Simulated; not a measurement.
## Identify the compound from its spectrum

Method: r2SCAN, independent particles, without spin-orbit coupling, line width 0.1 eV (Gaussian); metals get a typed carrier damping. The response is along the first axis of the cell.

(E (eV), absorbance (%)): (0.00, 0.00), (0.25, 0.00), (0.50, 0.00), (0.75, 0.00), (1.00, 0.00), (1.25, 1.19), (1.50, 7.85), (1.75, 21.22), (2.00, 15.25), (2.25, 19.29), (2.50, 25.48), (2.75, 29.78), (3.00, 29.41), (3.25, 25.90), (3.50, 21.55), (3.75, 19.18), (4.00, 18.02), (4.25, 10.14), (4.50, 7.62), (4.75, 6.74), (5.00, 12.33), (5.25, 11.18), (5.50, 9.83), (5.75, 10.04), (6.00, 9.01), (6.25, 10.85), (6.50, 12.63), (6.75, 12.46), (7.00, 16.67), (7.25, 18.33), (7.50, 15.29), (7.75, 13.18), (8.00, 11.05)

Q: Which of these systems gave the spectrum?
A. InBiTe3 sheet (P3m1)
B. CuTe2Ru sheet (P-4m2)
C. Te2As2S sheet (P3m1)
D. TaTeP sheet (P4/nmm)

A: A. InBiTe3 sheet (P3m1): least direct gap 1.21 eV, static polarisability 14.32 Å, strongest peak along the first axis at 2.91 eV. The others: CuTe2Ru sheet (P-4m2), a metal, with a Drude term, main peak of the conductivity above 1 eV at 1.77 eV; Te2As2S sheet (P3m1), least direct gap 0.92 eV, static polarisability 31.70 Å, strongest peak along the first axis at 1.95 eV; TaTeP sheet (P4/nmm), a metal, with a Drude term, main peak of the conductivity above 1 eV at 5.23 eV.

Note: cells built here by substitution need not match a known phase.

Measured cost of this study's runs, whether or not they are used above, on shared hosts:

| run | level | formula | atoms | k-mesh | cutoff | dense mesh | hardware | wall time |
| --- | --- | --- | --- | --- | --- | --- | --- | --- |
| cell relaxation | PBE | InBiTe3 | 5 | 7×7×1 | 420 eV | – | 4 threads of AMD EPYC 7R43 (Zen 3) | 27 s |
| SCF and bands | PBE | InBiTe3 | 5 | 7×7×1 | 420 eV | – | 4 threads of AMD EPYC 7R43 (Zen 3) | 25 s |
| SCF and optical response | r2SCAN | InBiTe3 | 5 | 7×7×1 | 500 eV | 12×12×1 | 4 threads of AMD EPYC 7R43 (Zen 3) | 4.8 min |
| cell relaxation | PBE | CuTe2Ru | 4 | 7×7×1 | 420 eV | – | 4 threads of Intel Xeon Platinum 8259CL at 2.50GHz (Skylake/Cascade Lake) | 74 s |
| SCF and bands | PBE | CuTe2Ru | 4 | 7×7×1 | 420 eV | – | 4 threads of Intel Xeon Platinum 8259CL at 2.50GHz (Skylake/Cascade Lake) | 11 s |
| SCF and optical response | r2SCAN | CuTe2Ru | 4 | 9×9×1 | 500 eV | 16×16×1 | 4 threads of Intel Xeon Platinum 8259CL at 2.50GHz (Skylake/Cascade Lake) | 3.9 min |
| cell relaxation | PBE | Te2As2S | 5 | 8×8×1 | 420 eV | – | 4 threads of AMD EPYC 9R45 (Zen 5) | 8.6 s |
| SCF and bands | PBE | Te2As2S | 5 | 8×8×1 | 420 eV | – | 4 threads of AMD EPYC 9R45 (Zen 5) | 6.2 s |
| SCF and optical response | r2SCAN | Te2As2S | 5 | 8×8×1 | 500 eV | 12×12×1 | 4 threads of AMD EPYC 9R45 (Zen 5) | 69 s |
| cell relaxation | PBE | TaTeP | 6 | 7×7×1 | 420 eV | – | 4 threads of Arm Neoverse V1 | 45 s |
| SCF and bands | PBE | TaTeP | 6 | 8×8×1 | 420 eV | – | 4 threads of Arm Neoverse V1 | 9.1 s |
| SCF and optical response | r2SCAN | TaTeP | 6 | 10×10×1 | 500 eV | 14×14×1 | 4 threads of Arm Neoverse V1 | 3.3 min |
